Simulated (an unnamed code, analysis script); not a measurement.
# Energy of spin spirals in NaNiO2

Does a spiral lie below the collinear start of NaNiO2, and how stiff are the moments?

Method: PBEsol, PAW set soft_1 (files made for PBE), in the unnamed code.

## (1) Starting point

The structure is monoclinic, space group C2/m (No. 12). Conventional cell: a = 5.330 Å, b = 2.860 Å, c = 5.590 Å, α = 90.00°, β = 110.50°, γ = 90.00°. Nearest to Na lie 6 O at 2.29 to 2.34 Å. Ni has 6 O at 1.95 to 2.17 Å nearest. O has 3 Ni at 1.95 to 2.17 Å and 3 Na at 2.29 to 2.34 Å nearest. Farther neighbours and most contacts between anions are not listed.

## (2) Starting state

First a free collinear run, to see which state the typed moments lead to.

input.yaml reads:

```yaml
crystal:
  lattice:
    - [2.665, -1.43, 0.0]
    - [2.665, 1.43, 0.0]
    - [-1.9576592612, 0.0, 5.2359975379]
  atoms:
    - { symbol: Na, position: [0.5, 0.5, 0.5] }
    - { symbol: Ni, position: [0.0, 0.0, 0.0], spin: 2.0 }
    - { symbol: O, position: [0.278, 0.278, 0.795] }
    - { symbol: O, position: [0.722, 0.722, 0.205] }
magnetization:
  spin_polarized: true
kpoints:
  mp_grid: { grid: [8, 8, 4] }
hamiltonian:
  xc: pbesol
  pseudopotentials: { kind: paw, paw: { folder: soft_1 }, xc_functional: pbe }
scf:
  occupations: { method: fermi_dirac, width: 0.05 }
  max_iter: 120
  convergence: { dr2_threshold: 1.0e-08 }
  lower_state_search: "off"
output:
  write_density: true
  write_potential: true
  elf: true
  volumetric_format: npy
```

Started as:

```sh
$ dft run input.yaml --threads 1 --pin off --max-ram 2048MiB --backend cpu --events-out ev --progress --plain --runs-dir out
```

Numbers of over 12 decimals in the logs are rounded to 6 here.

Log:

```text
Engine: dft, aarch64-unknown-linux-gnu
Pseudopotentials: kind: paw
Pseudopotential: Na, paw, valence charge 9, recommended cutoff 420 eV (normal), soft_1/Na.paw
Pseudopotential: Ni, paw, valence charge 18, recommended cutoff 420 eV (normal), soft_1/Ni.paw
Pseudopotential: O, paw, valence charge 6, recommended cutoff 420 eV (normal), soft_1/O.paw
Functional definition: PBEsol
  exchange = pbesol_x
  correlation = pbesol_c
Crystal: 4 atoms, lattice volume = 39.908 Å³
Basis set: ecut = 420 eV, 775 PW (Γ)
Bands: 25, of which v1, the nominal top of the filled ones, is band 20 counted from 1 (19 counted from 0)
Symmetry: 4 space group operations
Space group: C2/m (ITA 12), of the structure as read, at distance tolerance 3.4e-5 Å
Magnetic group: BNS 12.58 (UNI 65), of the structure as read, at distance tolerance 3.4e-5 Å
k-points: 78 of 256
Non-local potential: Na, projectors of the file, l = 0: 3, l = 1: 2, l = 2: 1
Non-local potential: Ni, projectors of the file, l = 0: 3, l = 1: 2, l = 2: 3, l = 3: 1
Non-local potential: O, projectors of the file, l = 0: 2, l = 1: 2, l = 2: 1
PAW form: soft (Blöchl's): semilocal exchange-correlation on the pseudo side does not see the compensation charge
PAW frozen core: Na, regenerated for the run's functional, and the local potential with it (the file was generated under x = pbe(κ = 0.804, μ = 0.219515), c = pbe(β = 0.066725))
PAW frozen core: Ni, regenerated for the run's functional, and the local potential with it (the file was generated under x = pbe(κ = 0.804, μ = 0.219515), c = pbe(β = 0.066725))
PAW frozen core: O, regenerated for the run's functional, and the local potential with it (the file was generated under x = pbe(κ = 0.804, μ = 0.219515), c = pbe(β = 0.066725))
PAW one-centre angular grid: Na, 110 points (default); XC on 64 Gauss nodes
PAW one-centre angular grid: Ni, 590 points (default); XC on 64 Gauss nodes
PAW one-centre angular grid: O, 110 points (default); XC on 64 Gauss nodes
Initial density: superposition of atomic densities (chi_scale 0.1, normalization cell, long waves kept (reshape's long-wave potential 0.09 eV rms))
Starting moments: Σ|m| = 2 μB on 1 of 4 sites
Initial wavefunctions: pseudopotential atomic-orbital guess
Functional: x = pbesol(κ = 0.804, μ = 0.123457), c = pbesol(β = 0.046)
SCF iter   1: F=—  HF=-8405.096162 eV  |F-HF|=—  |Δ(HF+E_count)|=         —  Δρ=2.55e-1 (↑7.00e-2 ↓2.55e-1)  dr2=2.61e1  dr2_m=4.71e0  M=0.741 μB ∫|m|=0.751 μB  β_m=0.30  ethr=3.10e-3  ⟨swp⟩=5.1  Hψ=15377  notcnv=0
preconditioner: auto → Kerker (q_TF=auto, 2.718 Å⁻¹)  [metal: Δε(μ)=0.004 eV  Ē_g=17.305 eV  σ=0.050 eV  W_gap=0.02  n_scr=16 (ndim 8)  ℏωp=31.7 eV  f_vac=0.000  D(μ)=2.55/eV (n_scr^D=28)]
spin=Collinear: Kerker preconditioning applied to the charge; magnetization (m = ρ↑ − ρ↓) channel mixes plain (no charge-response kernel on spin).
SCF iter   2: F=—  HF=-8402.246146 eV  |F-HF|=—  |Δ(HF+E_count)|=    2.85e0  Δρ=1.16e-1 (↑1.16e-1 ↓4.62e-2)  dr2=3.85e0  dr2_m=1.31e0  M=1.251 μB ∫|m|=1.289 μB  β_m=0.30  ethr=3.10e-3  ⟨swp⟩=3.5  Hψ=9986  notcnv=0  defer=18
Mixer restart at iter 2: flushing history
spin-set hold released at iteration 2 (the charge has settled, or the pull on large starting moments outlasts its swing): the magnetisation degrees of freedom join the quasi-Newton model from the next iteration; the mixer history was flushed
SCF iter   3: F=—  HF=-8401.920555 eV  |F-HF|=—  |Δ(HF+E_count)|=   3.26e-1  Δρ=7.88e-2 (↑5.37e-2 ↓7.88e-2)  dr2=8.74e-1  dr2_m=1.39e0  M=1.001 μB ∫|m|=1.058 μB  β_m=0.39  ethr=3.10e-3  ⟨swp⟩=2.6  Hψ=9145  notcnv=0  defer=72
SCF iter   4: F=—  HF=-8401.945562 eV  |F-HF|=—  |Δ(HF+E_count)|=   2.50e-2  Δρ=5.48e-2 (↑5.48e-2 ↓3.12e-2)  dr2=6.00e-1  dr2_m=5.36e-1  M=1.001 μB ∫|m|=1.056 μB  β_m=0.31  ethr=2.24e-3  ⟨swp⟩=2.0  Hψ=5927  notcnv=0  defer=41
SCF iter   5: F=—  HF=-8401.985372 eV  |F-HF|=—  |Δ(HF+E_count)|=   3.98e-2  Δρ=2.39e-2 (↑2.39e-2 ↓1.23e-2)  dr2=2.15e-1  dr2_m=9.08e-2  M=1.000 μB ∫|m|=1.036 μB  β_m=0.55  ethr=1.54e-3  ⟨swp⟩=2.4  Hψ=5256  notcnv=0  defer=41
SCF iter   6: F=—  HF=-8401.973958 eV  |F-HF|=—  |Δ(HF+E_count)|=   1.14e-2  Δρ=4.61e-3 (↑4.61e-3 ↓3.55e-3)  dr2=5.19e-2  dr2_m=1.67e-3  M=1.000 μB ∫|m|=1.029 μB  β_m=0.77  ethr=5.51e-4  ⟨swp⟩=2.9  Hψ=6592  notcnv=0  defer=18
SCF iter   7: F=—  HF=-8401.962712 eV  |F-HF|=—  |Δ(HF+E_count)|=   1.12e-2  Δρ=3.30e-3 (↑3.30e-3 ↓2.82e-3)  dr2=1.00e-2  dr2_m=2.42e-4  M=1.000 μB ∫|m|=1.030 μB  β_m=0.89  ethr=1.33e-4  ⟨swp⟩=2.7  Hψ=6067  notcnv=0  defer=17
SCF iter   8: F=—  HF=-8401.961638 eV  |F-HF|=—  |Δ(HF+E_count)|=   1.07e-3  Δρ=9.27e-4 (↑9.27e-4 ↓7.23e-4)  dr2=9.55e-4  dr2_m=7.02e-5  M=1.000 μB ∫|m|=1.030 μB  β_m=0.84  ethr=2.58e-5  ⟨swp⟩=1.6  Hψ=4182  notcnv=0  defer=16
SCF iter   9: F=—  HF=-8401.961488 eV  |F-HF|=—  |Δ(HF+E_count)|=   1.51e-4  Δρ=1.18e-3 (↑3.74e-4 ↓1.18e-3)  dr2=8.53e-4  dr2_m=6.66e-5  M=1.000 μB ∫|m|=1.031 μB  β_m=0.92  ethr=2.45e-6  ⟨swp⟩=2.2  Hψ=5577  notcnv=0  defer=16
SCF iter  10: F=—  HF=-8401.961459 eV  |F-HF|=—  |Δ(HF+E_count)|=   2.82e-5  Δρ=3.81e-4 (↑1.38e-4 ↓3.81e-4)  dr2=1.12e-4  dr2_m=6.61e-6  M=1.000 μB ∫|m|=1.031 μB  β_m=0.95  ethr=2.19e-6  ⟨swp⟩=1.0  Hψ=3892  notcnv=0  defer=16
SCF iter  11: F=—  HF=-8401.961459 eV  |F-HF|=—  |Δ(HF+E_count)|=   5.73e-7  Δρ=5.44e-5 (↑5.44e-5 ↓4.84e-5)  dr2=2.96e-6  dr2_m=7.45e-8  M=1.000 μB ∫|m|=1.031 μB  β_m=0.98  ethr=2.88e-7  ⟨swp⟩=2.0  Hψ=4875  notcnv=0  defer=13
SCF iter  12: F=—  HF=-8401.961449 eV  |F-HF|=—  |Δ(HF+E_count)|=   9.59e-6  Δρ=3.50e-5 (↑2.05e-5 ↓3.50e-5)  dr2=6.10e-7  dr2_m=2.57e-8  M=1.000 μB ∫|m|=1.031 μB  β_m=0.93  ethr=7.58e-9  ⟨swp⟩=2.4  Hψ=6444  notcnv=0  defer=13
SCF iter  13: F=—  HF=-8401.961449 eV  |F-HF|=—  |Δ(HF+E_count)|=   4.64e-8  Δρ=1.50e-5 (↑1.50e-5 ↓9.68e-6)  dr2=1.57e-7  dr2_m=4.54e-9  M=1.000 μB ∫|m|=1.031 μB  β_m=0.83  ethr=1.56e-9  ⟨swp⟩=2.0  Hψ=6258  notcnv=0  defer=13
SCF iter  14: F=-8401.961449 eV  HF=-8401.961449 eV  |F-HF|=1.48e-9  |Δ(HF+E_count)|=   4.21e-9  Δρ=2.99e-6 (↑2.99e-6 ↓2.26e-6)  dr2=5.02e-9  dr2_m=1.06e-9  M=1.000 μB ∫|m|=1.031 μB  ethr=2.56e-11  ⟨swp⟩=2.2  Hψ=11812  notcnv=0
SCF 1 converged in 14 iterations: F = -8401.961449 eV  dr2 = 5.02e-9
  greatest PAW one-centre occupation: 1.001 electrons in one spin orbital (limit 2), on the Ni atom at site 1 (counted from 0), in its partial waves of l = 1
SCF converged after 14 iterations
Magnetization: 0.9997 μB (19.9999 up, 19.0001 down)
Absolute magnetization: 1.0286 μB (∫|ρ↑−ρ↓|, with the PAW one-centre terms)
Spin contamination: 0.0088 ħ² per cell (⟨S²⟩ above its minimum at these occupations)
Per-site moments (μB) at R_I (Å): [(0.00439343, 0.945011), (0.717158, 0.805007), (0.114927, 0.805007), (0.114927, 0.805007)]
Free energy (F): -8401.961449 eV
Harris-Foulkes:  -8401.961449 eV  (|F-HF|=1.48e-9)
Internal energy: -8401.954023 eV  (E = F + TS)
E sigma→0 (E₀):  -8401.957736 eV
Entropy (-TS):   -0.007426 eV (-1.857 meV/atom)
Fermi energy:    9.386336 eV
--- Per-component energies (eV) ---
  E_band       = -594.068114
  E_kinetic    = 781.226710
  E_local      = -5647.158101  (includes V_loc(G=0)·N_el)
  E_nonlocal   = 269.151706
  E_hartree    = 2571.604073
  E_xc         = -288.760828
  E_vxc        = -372.339433  (∫ρ·V_xc dr)
  E_paw        = -2212.521440  (= ΣΔE_a)
  E_vpaw       = -768.159751  (= ΣTr[D̂ρ^β])
  E_aug_tail   = 0.002407  (compensation charges beyond the density's cutoff)
  E_ewald      = -3875.821109
  E_core_change = 0.322559  (= ΣΔE_core)
  E_smearing   = -0.007426  (= −TS)
  E_closure    = -0.000000  (closes the sum)
  Σ components = -8401.961449   (vs F -8401.961449, Δ=0.00e0)
--- Band table (eV; the first three rows and the last of 156) ---
  k-point 0 ↑: bands = [... 16 lower, 7.3591, 7.4567, 7.8639, 9.4908, 10.1514, 12.9380, 16.7165, 18.8867, ... 1 higher]
  k-point 1 ↑: bands = [... 16 lower, 7.3239, 7.4022, 7.9601, 9.5274, 10.1809, 13.6603, 16.3427, 18.7368, ... 1 higher]
  k-point 2 ↑: bands = [... 16 lower, 7.2890, 7.3594, 7.9920, 9.5605, 10.2096, 15.0996, 15.1651, 18.6502, ... 1 higher]
  k-point 77 ↓: bands = [... 16 lower, 7.7893, 8.1252, 8.4669, 10.2147, 10.6261, 17.9334, 18.4259, 19.3506, ... 1 higher]
```

The job ended after 13 s (1 thread of Arm Neoverse V2, shared host; peak memory 0.36 GiB).

Spin moment in the atom's sphere by atom:

| atom | spin moment in the atom's sphere (μB) |
| --- | --- |
| Na1 | 0.004 |
| Ni2 | 0.717 |
| O3 | 0.115 |
| O4 | 0.115 |

Tables count atoms from 1; parts of the log count from 0.

The run ends ferromagnetic, with a net moment of 1 μB a cell. With one Ni atom carrying the moment, parallel order of its images is forced by the cell, not found. The moments fell far under the 2 μB typed, which may or may not be the compound's spin state.

Spin density in the ac plane of the conventional cell at fractional y = 0.000, with atoms of Na and Ni and O within 0.2 Å of it.

Ten even steps from '_' (0.0 e/Å³) to '@' (2.4 e/Å³), each cell a mean:
```
##--________________________==
______________________________
______....____________________
______________________________
______________________________
______________________________
______________________________
______________________________
______________________________
______________________________
______________________________
______________________________
______________________..______
::__________________________::
@@::______________________..##
```
Columns run along a (5.3 Å), rows up along c (5.6 Å), edges of the conventional cell, whose origin can differ from the input's. Atoms in or near the plane, at fractional coordinates: Na at (0.50, 0.50), Ni at (0.00, 0.00), O at (0.28, 0.80), O at (0.72, 0.20).

Valence density in the ac plane of the conventional cell at fractional y = 0.000, with atoms of Na and Ni and O within 0.2 Å of it. It is the smooth field of the valence electrons, not physical close to the nuclei.

Ten steps, logarithmic in the rise over the least value, from '0' (0 e/Å³) to '9' (47 e/Å³), each cell a mean:
```
851111100000158
411344210000135
112565200000011
013554100000000
012331000000000
001110023100000
000000477300000
000001687300000
000001564000000
000000110012210
000000000244310
000000001356410
221000001355311
762000001232115
973000000110148
```
Columns run along a (5.3 Å), rows up along c (5.6 Å), edges of the conventional cell, whose origin can differ from the input's. Atoms in or near the plane, at fractional coordinates: Na at (0.50, 0.50), Ni at (0.00, 0.00), O at (0.28, 0.80), O at (0.72, 0.20).

ELF in the ac plane of the conventional cell at fractional y = 0.000, with atoms of Na and Ni and O within 0.2 Å of it. It is the smooth field of the valence electrons, not physical close to the nuclei.

Ten even steps from '_' (0.02) to '@' (0.93), each cell a mean:
```
%%--..--++**==..________..==%%
--..==########--________..::==
..--####++**##--__________....
..++%%##**%%**::______________
::**%%@@%%##::________________
..==##%%**::..--==--__________
__..----....====++++..________
__________--++--====____..____
__________--++++==..::++++==..
__________..::::..::##%%%%##--
________________::##%%%%%%##--
....__________..++%%++++%%##::
::::..________..**##**##%%==..
**==::..______..==######==..--
@@**::..........::--==::..::%%
```
Columns run along a (5.3 Å), rows up along c (5.6 Å), edges of the conventional cell, whose origin can differ from the input's. Atoms in or near the plane, at fractional coordinates: Na at (0.50, 0.50), Ni at (0.00, 0.00), O at (0.28, 0.80), O at (0.72, 0.20).

## (3) Denser mesh

Levels at the Fermi energy are partly filled, so moments and energy differences can hang on the k-mesh, and the state is solved again on a denser one.

input.yaml, the sections that differ from step 2:

```yaml
crystal:
  lattice:
    - [2.665, -1.43, 0.0]
    - [2.665, 1.43, 0.0]
    - [-1.9576592612, 0.0, 5.2359975379]
  atoms:
    - { symbol: Na, position: [0.5, 0.5, 0.5] }
    - { symbol: Ni, position: [0.0, 0.0, 0.0], spin: 0.72 }
    - { symbol: O, position: [0.278, 0.278, 0.795] }
    - { symbol: O, position: [0.722, 0.722, 0.205] }
kpoints:
  mp_grid: { grid: [15, 15, 8] }
basis:
  ecutwfc: 420.0
checkpoint:
  read: start
  write: ck
  compress: false
  write_wavefunctions: false
  write_every: 100000
# magnetization, hamiltonian, scf: as in step 2
# output: removed
```

Started as:

```sh
$ dft run input.yaml --threads 4 --pin off --max-ram 8192MiB --backend cpu --events-out ev --progress --plain --runs-dir out
```

Log:

```text
[...]
Absolute magnetization: 1.0288 μB (∫|ρ↑−ρ↓|, with the PAW one-centre terms)
[...]
Per-site moments (μB) at R_I (Å): [(0.00441712, 0.945011), (0.717779, 0.805007), (0.114666, 0.805007), (0.114666, 0.805007)]
Free energy (F): -8401.961356 eV
[...]
Internal energy: -8401.953753 eV  (E = F + TS)
E sigma→0 (E₀):  -8401.957555 eV
Entropy (-TS):   -0.007603 eV (-1.901 meV/atom)
Fermi energy:    9.402583 eV
[...]
[key lines of the parts left out:]
SCF converged after 6 iterations
Magnetization: 0.9999 μB (19.9999 up, 19.0001 down)
```

Run time: 9.9 s. Hardware: 4 threads; peak memory 0.81 GiB; 38 s of CPU time.

Spin moment in the atom's sphere by atom:

| atom | spin moment in the atom's sphere (μB) |
| --- | --- |
| Na1 | 0.004 |
| Ni2 | 0.718 |
| O3 | 0.115 |
| O4 | 0.115 |

The run ends ferromagnetic, with a net moment of 1 μB a cell, against 1 μB on the first mesh.

Each spiral starts from these moments, tilted 90° from the rotation axis z (a flat spiral); sizes are free, while the program holds flat spirals in their plane. Spin–orbit coupling is switched off, so the energy does not depend on how the axis lies in the crystal. The folder named start holds the saved collinear state, from which each run begins.

The runs on spinors take the mesh 16×16×8.

## (4) q = (0, 0, 0)

The reference is the same input at q = 0, so that basis and exchange-correlation form match those at other q. Every q is chosen so that q/2 is a mesh vector: every spiral then samples the k-points of q = 0, and much mesh noise cancels.

input.yaml, the sections that differ from step 3:

```yaml
crystal:
  lattice:
    - [2.665, -1.43, 0.0]
    - [2.665, 1.43, 0.0]
    - [-1.9576592612, 0.0, 5.2359975379]
  atoms:
    - { symbol: Na, position: [0.5, 0.5, 0.5] }
    - { symbol: Ni, position: [0.0, 0.0, 0.0], spin: 0.72, spin_axis: [1.0, 0.0, 0.0] }
    - { symbol: O, position: [0.278, 0.278, 0.795] }
    - { symbol: O, position: [0.722, 0.722, 0.205] }
kpoints:
  mp_grid: { grid: [16, 16, 8] }
magnetization:
  noncollinear: true
  spin_spiral: { q: [0.0, 0.0, 0.0] }
checkpoint:
  read: start
# hamiltonian, scf, basis: as in step 3
```

Started as:

```sh
$ dft run input.yaml --threads 1 --pin off --max-ram 2048MiB --backend cpu --events-out ev --progress --plain --runs-dir out
```

Log:

```text
Warning: checkpoint.read: spin treatment differs: saved collinear, current noncollinear; the saved charge density seeds this run and the saved magnetisation is carried along the axis that this deck's starting moments share; the saved density holds an absolute magnetisation of 1.0e0 μB; saved orbitals and DFT+U occupations are not carried; the saved PAW projector densities are carried along that axis
Warning: checkpoint.read: magnetization.spin_spiral differs: saved none, current q = [0, 0, 0]; the saved state is no spin spiral's: the SCF starts from none of its orbitals and from its density, each atom's moment turned about z as a whole to its place on this deck's spiral. A spiral's own state at q: [0, 0, 0] serves better
[...]
Crystal: 4 atoms, lattice volume = 39.908 Å³
Basis set: ecut = 420 eV, 775 PW (Γ)
Bands: 48, of which v1, the nominal top of the filled ones, is band 39 counted from 1 (38 counted from 0)
Symmetry: 4 space group operations
k-points: 554 of 2048
Spin spiral: q = (0, 0, 0) of the reciprocal vectors; moments are told in the frame that turns with it, a site's in that at the site
[...]
SCF iter   1: F=—  HF=-8401.961329 eV  |F-HF|=—  |Δ(HF+E_count)|=         —  Δρ=2.02e-5  dr2=4.22e-8  dr2_m=3.71e-8  ethr=1.52e-7  |M|=1.00e0 ∫|m|=1.03e0 μB  |m|>n=0.0e0 m-floor=0.0e0 τ_xc=2.3e-16 mc-row=0.0e0  β_m=0.30  ⟨swp⟩=3.3  Hψ=168502  notcnv=0
[...]
spin=Noncollinear: Kerker preconditioning applied to the charge; magnetization (m_x, m_y, m_z) channels mix plain (no charge-response kernel on spin).
SCF iter   2: F=—  HF=-8401.961333 eV  |F-HF|=—  |Δ(HF+E_count)|=   4.23e-6  Δρ=1.50e-5  dr2=1.55e-8  dr2_m=2.06e-8  ethr=1.08e-10  |M|=1.00e0 ∫|m|=1.03e0 μB  |m|>n=0.0e0 m-floor=0.0e0 τ_xc=2.8e-10 mc-row=0.0e0  β_m=0.55  ⟨swp⟩=2.8  Hψ=50771  notcnv=0
[...]
SCF iter   4: F=-8401.961333 eV  HF=-8401.961333 eV  |F-HF|=9.42e-10  |Δ(HF+E_count)|=   6.26e-9  Δρ=2.80e-6  dr2=1.75e-9  dr2_m=5.32e-10  ethr=2.56e-11  |M|=1.00e0 ∫|m|=1.03e0 μB  |m|>n=0.0e0 m-floor=0.0e0 τ_xc=4.9e-11 mc-row=0.0e0  ⟨swp⟩=1.0  Hψ=76498  notcnv=0
SCF 1 converged in 4 iterations: F = -8401.961333 eV  dr2 = 1.75e-9
[...]
SCF converged after 4 iterations
Magnetization: |M| = 0.9999 μB,  M = (+0.9999, +0.0000, +0.0000) μB
Absolute magnetization: 1.0288 μB (∫|m|, with the PAW one-centre terms)
  site 0: m = (+0.0044, -0.0000, +0.0000) μB, |m| = 0.0044 μB  (R = 0.95 Å)
  site 1: m = (+0.7177, -0.0000, +0.0000) μB, |m| = 0.7177 μB  (R = 0.81 Å)
  site 2: m = (+0.1147, +0.0000, +0.0000) μB, |m| = 0.1147 μB  (R = 0.81 Å)
  site 3: m = (+0.1147, +0.0000, +0.0000) μB, |m| = 0.1147 μB  (R = 0.81 Å)
Free energy (F): -8401.961333 eV
[...]
Internal energy: -8401.953762 eV  (E = F + TS)
E sigma→0 (E₀):  -8401.957548 eV
Entropy (-TS):   -0.007572 eV (-1.893 meV/atom)
Fermi energy:    9.401982 eV
[...]
```

Run time: 4.1 min. Hardware: 1 thread; peak memory 1.6 GiB.

The largest moment is 0.718 μB, against 0.718 μB in the collinear run.

## (5) q = (-0.625, -0.375, 0)

Only q changes. The cell stays that of the crystal, since the generalised Bloch theorem carries the rotation from cell to cell.

Changes to input.yaml since step 4:

```diff
@@ -24,3 +24,3 @@
   noncollinear: true
-  spin_spiral: { q: [0.0, 0.0, 0.0] }
+  spin_spiral: { q: [-0.625, -0.375, 0.0] }
 checkpoint:
```

Log:

```text
[...]
Crystal: 4 atoms, lattice volume = 39.908 Å³
Basis set: ecut = 420 eV, 775 PW (Γ)
Bands: 48, of which v1, the nominal top of the filled ones, is band 39 counted from 1 (38 counted from 0)
Symmetry: 1 space group operations
k-points: 1028 of 2048
[...]
SCF iter  12: F=-8401.944687 eV  HF=-8401.944687 eV  |F-HF|=9.14e-9  |Δ(HF+E_count)|=  6.44e-10  Δρ=4.51e-6  dr2=9.97e-9  dr2_m=1.15e-10  ethr=2.59e-11  |M|=6.10e-1 ∫|m|=9.92e-1 μB  |m|>n=0.0e0 m-floor=0.0e0 τ_xc=1.1e-3 mc-row=0.0e0  ⟨swp⟩=3.0  Hψ=105918  notcnv=0
SCF 1 converged in 12 iterations: F = -8401.944687 eV  dr2 = 9.97e-9
[...]
SCF converged after 12 iterations
Magnetization: |M| = 0.6095 μB,  M = (+0.6095, -0.0000, +0.0000) μB
Absolute magnetization: 0.9897 μB (∫|m|, with the PAW one-centre terms)
  site 0: m = (-0.0032, -0.0000, +0.0000) μB, |m| = 0.0032 μB  (R = 0.95 Å)
  site 1: m = (+0.6923, +0.0000, +0.0000) μB, |m| = 0.6923 μB  (R = 0.81 Å)
  site 2: m = (-0.0189, +0.1062, +0.0000) μB, |m| = 0.1078 μB  (R = 0.81 Å)
  site 3: m = (-0.0189, -0.1062, +0.0000) μB, |m| = 0.1078 μB  (R = 0.81 Å)
Free energy (F): -8401.944687 eV
[...]
Internal energy: -8401.937753 eV  (E = F + TS)
E sigma→0 (E₀):  -8401.941220 eV
Entropy (-TS):   -0.006934 eV (-1.734 meV/atom)
Fermi energy:    9.402467 eV
[...]
```

It took 22 min on 1 thread; peak memory 1.8 GiB.

The energy of the cell lies 16.6 meV above that at q = 0, and the largest moment is 0.692 μB against 0.718 μB.

(Continued in part 2 of 2.)

[Logs and program files are shortened in this print: banners, set-up blocks, solver, clock and traceback lines can be left out without a mark of their own.]

[Logs are printed without paths, hosts, clocks, repeated set-up lines and the standing remarks that a program may print on its own settings, such as how far it seeks lower states.]

[Hosts, paths, dates, database ids (printed as entryN), source tags and the programs' standing remarks are cut or masked in the printed files.]
